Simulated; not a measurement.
Worked example: self-consistent single point of a (001) slab of LiCl (cut from a parent of space group no. 225; 8 atoms in the cell) in the unnamed code.

Level of theory: PBEsol, default PAW files made with PBE (plane waves; the unnamed code).

```yaml
crystal:
  lattice:
    - [3.64543, 0.00000, 0.00000]
    - [-3.64543, 3.64543, 0.00000]
    - [0.00000, 0.00000, 21.73310]
  atoms:
    - { symbol: Cl, position: [0.00000, 0.50000, 0.44070] }
    - { symbol: Cl, position: [0.00000, 0.00000, 0.32209] }
    - { symbol: Cl, position: [0.00000, 0.50000, 0.67791] }
    - { symbol: Cl, position: [0.00000, 0.00000, 0.55930] }
    - { symbol: Li, position: [0.00000, 0.00000, 0.44070] }
    - { symbol: Li, position: [0.00000, 0.50000, 0.32209] }
    - { symbol: Li, position: [0.00000, 0.00000, 0.67791] }
    - { symbol: Li, position: [0.00000, 0.50000, 0.55930] }
```

Reference input (self-consistent single point, DFT, PBEsol, plane waves, default PAW files made with PBE): basis.ecutwfc = 30.9 Ry; kpoints.mp_grid.grid = 9 9 1; hamiltonian.xc = pbesol; hamiltonian.pseudopotentials = {kind: paw} (the program's default PAW files); scf.occupations.method = fermi_dirac; scf.occupations.width = 0.0037 Ry. This run's input differs from it in these lines:

Input for the unnamed code:
```diff
@@ -18,3 +18,3 @@
 kpoints:
-  mp_grid: { grid: [9, 9, 1] }
+  mp_grid: { grid: [4, 4, 1] }
 hamiltonian:
```

The program printed (abridged):

```
SCF iter   1: F=—  HF=-5069.512843 eV  |F-HF|=—  |Δ(HF+E_count)|=         —  Δρ=2.36e-3  dr2=2.27e-2  ethr=1.77e-3  ⟨swp⟩=10.3  Hψ=1021  notcnv=0
all-band conjugate gradients solve this SCF's bands
preconditioner: auto → Resta (q_TF=auto, 1.962 Å⁻¹)
SCF iter   2: F=—  HF=-5069.504204 eV  |F-HF|=—  |Δ(HF+E_count)|=   8.64e-3  Δρ=9.67e-4  dr2=3.09e-3  ethr=5.69e-5  ⟨swp⟩=2.2  Hψ=316  notcnv=0  defer=14
   [... lines left out ...]
SCF iter   4: F=—  HF=-5069.503498 eV  |F-HF|=—  |Δ(HF+E_count)|=   3.15e-5  Δρ=7.44e-5  dr2=2.68e-5  ethr=3.32e-7  ⟨swp⟩=2.0  Hψ=230  notcnv=0  defer=14
SCF iter   5: F=—  HF=-5069.503288 eV  |F-HF|=—  |Δ(HF+E_count)|=   2.10e-4  Δρ=1.65e-5  dr2=1.18e-6  ethr=6.69e-8  ⟨swp⟩=2.0  Hψ=234  notcnv=0  defer=14
SCF iter   6: F=—  HF=-5069.503289 eV  |F-HF|=—  |Δ(HF+E_count)|=   7.70e-7  Δρ=7.48e-6  dr2=1.83e-7  ethr=2.96e-9  ⟨swp⟩=2.0  Hψ=250  notcnv=0  defer=14
SCF iter   7: F=-5069.503289 eV  HF=-5069.503289 eV  |F-HF|=1.31e-9  |Δ(HF+E_count)|=   3.98e-8  Δρ=8.35e-7  dr2=2.39e-9  ethr=2.50e-10  ⟨swp⟩=12.8  Hψ=841  notcnv=0
SCF 1 converged in 7 iterations: F = -5069.503289 eV  dr2 = 2.39e-9
Free energy (F): -5069.503289 eV
Internal energy: -5069.503289 eV  (E = F + TS)
E sigma→0 (E₀):  -5069.503289 eV
Fermi energy:    0.067168 eV
--- Forces (eV/Å), atoms counted from 1 ---
  atom   1  Cl     0.00000000     0.00000000    -0.01543591
  atom   2  Cl     0.00000000     0.00000000    -0.16726546
  atom   3  Cl    -0.00000000     0.00000000     0.16726546
  atom   4  Cl     0.00000000     0.00000000     0.01543591
  atom   5  Li    -0.00000000     0.00000000    -0.02659920
  atom   6  Li     0.00000000     0.00000000     0.34571461
  atom   7  Li     0.00000000     0.00000000    -0.34571461
  atom   8  Li     0.00000000     0.00000000     0.02659920
--- Stress (GPa, compression-positive) ---
       -1.375392      -0.000000       0.000000
       -0.000000      -1.375392      -0.000000
        0.000000      -0.000000      -0.705349
  P = ⅓ Tr σ = -1.1520 GPa (-11.520 kbar)
  The stress holds the Pulay correction. Without it, at fixed plane waves, as pw.x and ABINIT print it: P = -1.1533 GPa
```

The run converged in 7 iterations. Against the reference run the free energy goes up by 1.3 meV/atom, the largest force hardly changes (0.345 to 0.346 eV/Å) and the gap on the mesh hardly changes (5.450 to 5.447 eV).

The starting cell has typed, rounded lattice constants, without a prior relaxation at this level. The slab is cut from that crystal, and its faces are unrelaxed. Its lattice was rescaled by up to half a per cent. Spin polarisation is off, though cut faces can carry moments; a gap of a slab can lie between surface states.
